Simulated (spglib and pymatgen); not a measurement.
Simulated powder pattern, Cu Kα1, λ = 1.54056 Å (kinematic, ideal powder, no thermal factors, no anomalous dispersion; the 14 strongest lines at most, above 1 %, up to 2θ = 90°):

```tsv
2θ (°)	I/Imax (%)
14.24	66
14.45	28
14.56	33
16.51	60
16.81	30
27.36	31
27.75	39
28.13	42
28.71	73
29.13	28
29.37	27
33.38	100
34.00	60
50.91	30
```

Problem. Which structure gives this pattern?
A. K2SnO2, P-1 (No. 2), a = 7.1869 Å, b = 7.4595 Å, c = 9.8608 Å, α = 85.54°, β = 70.58°, γ = 61.44°
B. K2SnBr6, P2₁/c (No. 14), a = 7.4833 Å, b = 7.6920 Å, c = 12.8734 Å, α = γ = 90.00°, β = 125.06°
C. La5Sn3Br, P6₃/mcm (No. 193), a = b = 9.6999 Å, c = 7.0443 Å, α = β = 90.00°, γ = 120.00°
D. K2SnO3, Pnma (No. 62), a = 5.7684 Å, b = 10.3366 Å, c = 7.0332 Å, α = β = γ = 90.00°

Solution. B, K2SnBr6, P2₁/c (No. 14), a = 7.4833 Å, b = 7.6920 Å, c = 12.8734 Å, α = γ = 90.00°, β = 125.06°

Other candidates: K2SnO3, DFT-relaxed, Materials Project mp-17730; K2SnO2, DFT-relaxed, Materials Project mp-752692; La5Sn3Br, DFT-relaxed, Materials Project mp-569350.

Coordinates from mp-574040 of the Materials Project (computed, not measured). (spglib and pymatgen; tolerance 0.01 Å.)
